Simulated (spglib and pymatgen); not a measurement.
Space group Pnma (No. 62); a = 7.903 Å, b = 3.817 Å, c = 13.176 Å, α = β = γ = 90.00°

| atom | site | symmetry | x | y | z |
|---|---|---|---|---|---|
| La | 4c | .m. | 0.0870 | 0.2500 | 0.1716 |
| Cr | 4c | .m. | 0.1602 | 0.7500 | 0.4474 |
| S | 4c | .m. | 0.4873 | 0.2500 | 0.1050 |
| S | 4c | .m. | 0.1641 | 0.7500 | 0.0056 |
| S | 4c | .m. | 0.1965 | 0.2500 | 0.7879 |

Task: How many optical modes are there at Γ, of which symmetry, and which show in IR and Raman spectra?

Result: Point group mmm, 20 atoms in the primitive cell, 60 modes. Γ = 10Ag + 5B1g + 10B2g + 5B3g + 5Au + 10B1u + 5B2u + 10B3u. Acoustic: B1u + B2u + B3u. IR active: 9B1u + 4B2u + 9B3u. Raman active: 10Ag + 5B1g + 10B2g + 5B3g. Silent: 5Au. (Labels as in phonopy's character tables, standard setting.)

The structure is the DFT-relaxed one (GGA, GGA+U or r2SCAN) of Materials Project entry mp-10328. By spglib and pymatgen, symprec 0.01 Å.
